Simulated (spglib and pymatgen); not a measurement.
**NaSn2Pd3 in P6mm**

```cif
data_NaPd3Sn2
_chemical_formula_sum 'Na1 Sn2 Pd3'
_space_group_name_H-M_alt 'P6mm'
_space_group_IT_number 183
_space_group_name_Hall 'P 6 -2'
_cell_length_a 5.77111
_cell_length_b 5.77111
_cell_length_c 4.26244
_cell_angle_alpha 90.000
_cell_angle_beta 90.000
_cell_angle_gamma 120.000
loop_
_atom_site_label
_atom_site_type_symbol
_atom_site_symmetry_multiplicity
_atom_site_Wyckoff_symbol
_atom_site_fract_x
_atom_site_fract_y
_atom_site_fract_z
_atom_site_occupancy
Na1 Na 1 a 0.00000 0.00000 0.19263 1
Sn1 Sn 2 b 0.33333 0.66667 0.49615 1
Pd1 Pd 3 c 0.50000 0.50000 0.99502 1
```

Problem. Describe the stacking of atomic layers parallel to (001) and the surface mesh of an ideal cut.

Solution. Surface mesh 5.771 Å × 5.771 Å, angle 120.0°, area 28.84 Å². The stacking repeats (up to a lateral shift) every 4.262 Å. Layers (atoms within 0.1 Å grouped), per mesh:

| layer | height (Å) | atoms | gap to next (Å) |
|---|---|---|---|
| 1 | 0.00 | Pd3 | 0.84 |
| 2 | 0.84 | Na | 1.29 |
| 3 | 2.14 | Sn2 | 2.13 |

The structure is the DFT-relaxed one (GGA, GGA+U or r2SCAN) of Materials Project entry mp-1220866. Analysis: spglib and pymatgen, 0.01 Å.
